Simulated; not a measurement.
# 1T-TiSeTe monolayer in a perpendicular field

What dipole does a perpendicular field induce in the 1T-TiSeTe monolayer? A positive field points along +c.

Main program and level: unnamed code; plane-wave DFT, PBE-D3(BJ), built-in PAW (set soft_1); PAW set soft_1.

This is a report of a sequence of runs, with most program output left out.

### 1. The starting structure

The cell holds 3 atoms: 1 Te, 1 Ti and 1 Se. Its edges and angles: a = 3.645 Å, b = 3.645 Å, c = 38.034 Å, α = 90.0°, β = 90.0°, γ = 120.0°. Vacuum lies along c.

Structure file:

```cif
data_structure
_symmetry_space_group_name_H-M 'P 1'
_symmetry_Int_Tables_number 1
_cell_length_a 3.6450
_cell_length_b 3.6450
_cell_length_c 38.0340
_cell_angle_alpha 90.000
_cell_angle_beta 90.000
_cell_angle_gamma 120.000
_cell_volume 437.62
loop_
_atom_site_label
_atom_site_type_symbol
_atom_site_fract_x
_atom_site_fract_y
_atom_site_fract_z
_atom_site_occupancy
Te1 Te 0.66667 0.33333 0.45354 1
Ti2 Ti 0.00000 0.00000 0.50368 1
Se3 Se 0.33333 0.66667 0.54646 1
```

### 2. Relaxation

The starting cell is a guess, so the in-plane lattice and the atoms are relaxed first, with the slab cut off from its images along the normal.

File input.yaml:

```yaml
crystal:
  lattice:
    - [3.645, 0.0, 0.0]
    - [-1.8225, 3.1566625968, 0.0]
    - [0.0, 0.0, 38.0340096714]
  atoms:
    - { symbol: Te, position: [0.6666666667, 0.3333333333, 0.4535414527] }
    - { symbol: Ti, position: [0.0, 0.0, 0.5036826916] }
    - { symbol: Se, position: [0.3333333333, 0.6666666667, 0.5464585473] }
  periodic: [true, true, false]
kpoints:
  mp_grid: { grid: [12, 12, 1] }
hamiltonian:
  xc: pbe
  dispersion: d3bj
  pseudopotentials: { kind: paw, paw: { folder: soft_1 } }
scf:
  occupations: { method: fermi_dirac, width: 0.05 }
  convergence: { dr2_threshold: 1.0e-09 }
relax:
  f_tol: 0.004
  max_steps: 90
  cell: {}
output:
  write_potential: true
  write_density: true
  volumetric_format: npy
```

Command:

```
dft run input.yaml --threads 2 --pin off --max-ram 3072MiB --backend cpu --events-out ev --progress --plain --runs-dir out
```

Elapsed: 82 s, on 2 threads of Arm Neoverse V1, shared host; peak memory 0.7 GiB; 2.7 min of CPU time.

Relaxation path:

```
step  energy less that of the first step (eV)  largest force component (eV/Å)  volume (Å³)
   1                                   0.0000                          1.5763       437.62
   2                                  -0.1949                          0.4142       433.21
   3                                  -0.2109                          0.0380       428.97
   4                                  -0.2126                          0.0345       425.33
   5                                  -0.2129                          0.0059       423.80
   6                                  -0.2129                          0.0002       423.67
  7*                                  -0.2125                          0.0003       423.67
```

Relaxation steps marked * repeat the geometry before them on a plane-wave basis chosen anew for their cell, so energy and pressure can jump there.

The run keeps the 6 symmetry operations that it works with, so distortions that break them were not tested.

```
cell as run  before  after  change
      a (Å)   3.645  3.586  -1.6 %
      b (Å)   3.645  3.586  -1.6 %
```

The atoms that moved most (Å, along periodic axes as changes of fractional coordinates times the final cell, across vacuum about the mean position):

```
atom     dx     dy      dz  length
 Se3  0.000  0.000  -0.137   0.137
 Te1  0.000  0.000   0.089   0.089
 Ti2  0.000  0.000   0.048   0.048
```

The relaxed structure:

```cif
data_structure
_symmetry_space_group_name_H-M 'P 1'
_symmetry_Int_Tables_number 1
_cell_length_a 3.5864
_cell_length_b 3.5864
_cell_length_c 38.0340
_cell_angle_alpha 90.000
_cell_angle_beta 90.000
_cell_angle_gamma 120.000
_cell_volume 423.67
loop_
_atom_site_label
_atom_site_type_symbol
_atom_site_fract_x
_atom_site_fract_y
_atom_site_fract_z
_atom_site_occupancy
Te1 Te 0.66667 0.33333 0.45588 1
Ti2 Ti 0.00000 0.00000 0.50494 1
Se3 Se 0.33333 0.66667 0.54286 1
```

This step gave:

| Property | Result |
| --- | --- |
| energy at zero smearing | -14952.5566 eV |

The lattice constant a goes from 3.645 to 3.586 Å.

### 3. Atoms held, field 0

A sawtooth potential applies the field, turning back in the middle of the vacuum. With the dipole correction the typed value is the field outside the slab. The induced dipole is small, so the SCF threshold is tight.

The cell differs from the one that the last finished run ended in (c 38.034 → 21.309 Å).

File input.yaml:

```yaml
crystal:
  lattice:
    - [3.5864253492, 0.0, 0.0]
    - [-1.7932126746, 3.1059354612, 0.0]
    - [0.0, 0.0, 21.3085625595]
  atoms:
    - { symbol: Te, position: [0.6666666667, 0.3333333333, 0.4223654212] }
    - { symbol: Ti, position: [0.0, 0.0, 0.5099468687] }
    - { symbol: Se, position: [0.3333333333, 0.6666666667, 0.5776345788] }
kpoints:
  mp_grid: { grid: [18, 18, 1] }
  band_path:
    path: [[0, 0, 0], [0.5, 0, 0], [0.33333333, 0.33333333, 0], [0, 0, 0]]
    npoints: 16
hamiltonian:
  xc: pbe
  dispersion: d3bj
  pseudopotentials: { kind: paw, paw: { folder: soft_1 } }
scf:
  occupations: { method: fermi_dirac, width: 0.02585 }
  convergence: { dr2_threshold: 1.0e-10 }
efield:
  axis: 3
  dipole_correction: true
  ramp_position: 0.97
  ramp_width: 0.06
  amplitude: 0
output:
  dos: { projected: true, e_range: [-6, 5] }
  write_potential: true
  write_density: true
  volumetric_format: npy
  elf: true
```

The job ended after 22 s (2 threads; peak memory 0.6 GiB).

Numbers from this step:

| Item | Value |
| --- | --- |
| energy at zero smearing | -14952.5564 eV |
| work function, upper face | 4.942 eV |
| work function, lower face | 4.699 eV |
| dipole along the normal | -0.01494 e·Å |
| step between the vacuum levels | 0.2427 eV |

Running mean over a fixed 2.5 Å (it still follows the layers) of the planar mean; the ramp of the sawtooth is left out. Electron's electrostatic potential energy less the Fermi level against z:

z (Å), electron's electrostatic potential energy less the Fermi level (eV) and a bar from the least value:
```
      3.0       4.70 #############################
      3.5       4.70 #############################
      4.0       4.70 #############################
      4.5       4.70 #############################
      5.0       4.69 #############################
      5.5       4.68 #############################
      6.0       4.63 #############################
      6.5       4.42 #############################
      7.0       3.54 ##########################
      7.5       1.46 #####################
      8.0      -0.70 ################
      8.5      -2.90 ##########
      9.0      -4.45 ######
      9.5      -6.04 ##
     10.0      -6.68 
     10.5      -6.80 
     11.0      -6.23 #
     11.5      -5.85 ##
     12.0      -4.42 ######
     12.5      -1.92 ############
     13.0       0.36 ##################
     13.5       2.11 #######################
     14.0       3.53 ##########################
     14.5       4.58 #############################
     15.0       4.86 ##############################
     15.5       4.92 ##############################
     16.0       4.94 ##############################
     16.5       4.94 ##############################
     17.0       4.94 ##############################
     17.5       4.94 ##############################
     18.0       4.94 ##############################
```

The density of states has structure finer than the step of the table below, so its rows give means over 0.25 eV, whole bins alone (the curve runs from -6 to 1.99 eV). Peaks (eV: height): -4.150: 9.51, -2.830: 6.19, -2.420: 9.75, -2.170: 13.2, 1.110: 9.32, 1.280: 12.8, 1.500: 15.8.

Table of density of states by energy, zero at the Fermi level; means over each step:

```
energy (eV)  density of states (states/eV a cell)
      -5.50                                     0
      -5.25                                 0.412
      -5.00                                 0.920
      -4.75                                  1.19
      -4.50                                  2.19
      -4.25                                  4.63
      -4.00                                  3.31
      -3.75                                  1.75
      -3.50                                  1.04
      -3.25                                  1.93
      -3.00                                  3.55
      -2.75                                  3.56
      -2.50                                  3.91
      -2.25                                  4.77
      -2.00                                  3.58
      -1.75                                  2.59
      -1.50                                  3.01
      -1.25                                  1.61
      -1.00                                  1.34
      -0.75                                  1.40
      -0.50                                 0.778
      -0.25                                 0.582
       0.00                                  1.53
       0.25                                  2.15
       0.50                                  3.48
       0.75                                  1.04
       1.00                                  1.71
       1.25                                  7.40
       1.50                                  6.94
       1.75                                     0
```

Projected DOS per atom over height of the atomic layer and energy from the Fermi level. Layers: Te Ti Se from below.

Ten even steps from '0' (0.00 states/eV) to '9' (4.86 states/eV), each cell a mean:
```
000
190
170
020
050
020
000
100
100
201
301
223
123
213
101
101
212
213
001
000
000
000
```
Columns: height of the atomic layer (Å) from 9 to 12.3 (not evenly spaced); rows upwards: energy from the Fermi level (eV) from -5.96 to 1.96.

The electronic bands at the labelled points (eV, zero at the Fermi level):

```csv
point,band 19,band 20,band 21,band 22,band 23,band 24,band 25,band 26
Γ,-2.18,-1.92,0.37,0.37,0.71,1.06,1.06,3.48
halfway,-2.58,-2.19,-1.41,-0.51,0.18,1.27,1.44,2.41
M,-2.78,-2.39,-2.07,-0.74,-0.15,1.26,1.58,3.06
halfway,-2.94,-2.67,-2.16,-2.06,0.54,1.32,1.42,2.40
K,-4.02,-3.02,-2.42,-2.20,1.07,1.14,1.18,2.39
halfway,-2.91,-2.36,-1.55,-1.21,0.49,1.06,1.57,2.32
Γ,-2.18,-1.92,0.37,0.37,0.71,1.06,1.06,3.48
```

Valence density in the ca plane at fractional y = 0.000, with atoms of Ti within 0.2 Å of it. It is the smooth field of the valence electrons, not physical close to the nuclei.

Ten steps, logarithmic in the rise over the least value, from '0' (0 e/Å³) to '9' (10 e/Å³), each cell a mean:
```
00000000000000000011123799731100000000000000
00000000000000000112222466422110000000000000
00000000000000000122322222222221000000000000
00000000000000001233332212233321000000000000
00000000000000001233332212233321000000000000
00000000000000001123332212233221000000000000
00000000000000000122222344322211000000000000
00000000000000000011223688632110000000000000
00000000000000000011124799841100000000000000
```
Columns run along c (16.0 Å, from fractional 0.09 to 0.84 of the cell), rows up along a (3.6 Å). Atoms in or near the plane, at fractional coordinates: Ti at (0.51, 0.00).

Electrostatic potential energy in the ca plane at fractional y = 0.000, with atoms of Ti within 0.2 Å of it. With pseudopotentials it is smooth inside the atoms' cores, unlike the true potential.

Ten even steps from '0' (-31 eV) to '9' (5 eV), each cell a mean:
```
99999999999999998610002789999999999999999999
99999999999999988741015889999999999999999999
99999999999998778877678888999999999999999999
99999999999987657888888778899999999999999999
99999999999987556889988777899999999999999999
99999999999998767888888888999999999999999999
99999999999998888864347889999999999999999999
99999999999999998720003789999999999999999999
99999999999999998500001689999999999999999999
```
Columns run along c (16.0 Å, from fractional 0.17 to 0.92 of the cell; values clipped at the 3rd and 97th percentile), rows up along a (3.6 Å). Atoms in or near the plane, at fractional coordinates: Ti at (0.51, 0.00).

ELF in the ca plane at fractional y = 0.000, with atoms of Ti within 0.2 Å of it. It is the smooth field of the valence electrons, not physical close to the nuclei.

Values, 5 rows by 16 columns, each cell a mean:
```
0.00 0.00 0.00 0.00 0.00 0.03 0.17 0.29 0.42 0.51 0.19 0.10 0.01 0.00 0.00 0.00
0.00 0.00 0.00 0.00 0.02 0.24 0.56 0.58 0.30 0.29 0.65 0.45 0.08 0.00 0.00 0.00
0.00 0.00 0.00 0.00 0.04 0.40 0.66 0.55 0.43 0.48 0.73 0.62 0.15 0.01 0.00 0.00
0.00 0.00 0.00 0.00 0.01 0.16 0.46 0.54 0.28 0.27 0.54 0.34 0.05 0.00 0.00 0.00
0.00 0.00 0.00 0.00 0.00 0.02 0.10 0.21 0.46 0.57 0.12 0.06 0.01 0.00 0.00 0.00
```
Columns run along c (16.0 Å, from fractional 0.09 to 0.84 of the cell), rows up along a (3.6 Å). Atoms in or near the plane, at fractional coordinates: Ti at (0.51, 0.00).

The work function of the upper face is 4.94 eV.

### 4. Single point, field 0.1 V/Å

input.yaml, as its differences from that of step 3:

```diff
@@ -24,7 +24,6 @@
   dipole_correction: true
-  ramp_position: 0.97
-  ramp_width: 0.06
-  amplitude: 0
+  ramp_position: 0.9484
+  ramp_width: 0.0948
+  amplitude: 0.1
 output:
-  dos: { projected: true, e_range: [-6, 5] }
   write_potential: true
@@ -32,2 +31 @@
   volumetric_format: npy
-  elf: true
```

It took 21 s on 2 threads; peak memory 0.57 GiB; 41 s of CPU time.

The dipole is 0.0203 e·Å, 0.0353 e·Å from its value without field.

### 5. Atoms held, field -0.1 V/Å

input.yaml, as its differences from that of step 4:

```diff
@@ -26,3 +26,3 @@
   ramp_width: 0.0948
-  amplitude: 0.1
+  amplitude: -0.1
 output:
```

Elapsed: 21 s, on 2 threads; peak memory 0.57 GiB.

The dipole is -0.0502 e·Å, -0.0352 e·Å from its value without field.

### 6. Response, atoms held

This step: plane-wave DFT, PBE-D3(BJ), built-in PAW (set soft_1); response to a field along the normal, atoms held; PAW set soft_1.

The dipoles give the slope, and the difference of two potentials shows where the field is screened.

This step gave:

* equivalent conductor thickness p/(ε₀AE): 5.727 Å
* distance between the outer atoms: 3.309 Å

Table of dipole of the cell by applied field:

```csv
applied field (V/Å),dipole of the cell (e·Å)
-0.1000,-0.0502
0.0000,-0.0149
0.1000,0.0203
```

Local field over the applied field, running mean. From the potentials at -0.1 and 0.1 V/Å; running mean over 2.5 Å. The local field over applied field by z:

```csv
z (Å),local field over applied field
4.14,0.999
4.44,0.997
4.88,0.993
5.18,0.988
5.62,0.970
5.92,0.948
6.21,0.912
6.66,0.822
6.95,0.737
7.25,0.640
7.69,0.486
7.99,0.382
8.43,0.235
8.73,0.152
9.03,0.0902
9.47,0.0460
9.77,0.0351
10.06,0.0273
10.51,0.0209
10.80,0.0238
11.25,0.0386
11.54,0.0520
11.84,0.0724
12.28,0.140
12.58,0.216
12.87,0.311
13.32,0.467
13.61,0.574
14.06,0.728
14.35,0.818
14.65,0.888
15.09,0.951
15.39,0.973
15.69,0.986
16.13,0.995
16.43,0.997
16.87,0.999
17.17,1.000
```

Electrons, planar mean, per unit field. Induced electron density against z:

```csv
z (Å),induced electron density (e/Å³ per V/Å)
4.14,5.6e-6
4.44,1.1e-5
4.88,3.0e-5
5.18,5.6e-5
5.62,1.4e-4
5.92,2.6e-4
6.21,4.5e-4
6.66,1.0e-3
6.95,0.00162
7.25,0.00244
7.69,0.00345
7.99,0.00310
8.43,0.00105
8.73,8.5e-4
9.03,8.2e-4
9.47,4.7e-4
9.77,1.5e-4
10.06,-7.1e-4
10.51,-6.4e-4
10.80,3.4e-4
11.25,6.1e-4
11.54,9.2e-5
11.84,-6.1e-4
12.28,-5.3e-4
12.58,-9.7e-4
12.87,-0.00234
13.32,-0.00378
13.61,-0.00318
14.06,-0.00172
14.35,-0.00102
14.65,-5.7e-4
15.09,-2.3e-4
15.39,-1.2e-4
15.69,-6.1e-5
16.13,-2.2e-5
16.43,-1.1e-5
16.87,-3.7e-6
17.17,-1.8e-6
```

By hand: between -0.1 and 0.1 V/Å the dipole changes by 0.07050 e·Å, a slope of 0.3525 e·Å²/V. A perfect conductor of thickness t has p = ε₀AEt, so t = 180.95 × 0.3525 / 11.139 = 5.73 Å (e/ε₀ = 180.95 V·Å, A in Å²).

The induced dipole is that of a conductor 5.73 Å thick.

### 7. Outcome

```
gap without field                          : none
work function, upper face                  : 4.94 eV
step between the vacuum levels             : 0.243 eV
equivalent conductor thickness, atoms held : 5.73 Å
```

The induced dipole equals that of a perfect conductor 5.73 Å thick, while the outer atoms lie 3.31 Å apart. The two faces differ: the vacuum level above lies 0.24 eV higher than the one below. There is no gap over 0.03 eV, with or without the field. The main runs have no spin polarisation; a magnetic state could lie lower and would change these results. Spin-orbit coupling is left out, which matters for the bands of elements this heavy.

[Logs are printed without paths, hosts, clocks, repeated set-up lines and the standing remarks that a program may print on its own settings, such as how far it seeks lower states.]

[Hosts, paths, dates, database ids (printed as entryN), source tags and the programs' standing remarks are cut or masked in the printed files.]

[Maps of the electrostatic potential energy from the program leave out the sawtooth potential of an applied field or a dipole correction, so their vacuum need not be flat; planar profiles and work functions include it.]

[The density of states shown here was stored with 400 of the rows of the run's finer table, so its peaks can read low, often by over a quarter, or be missed, and its means over a window can be off by a tenth or more.]
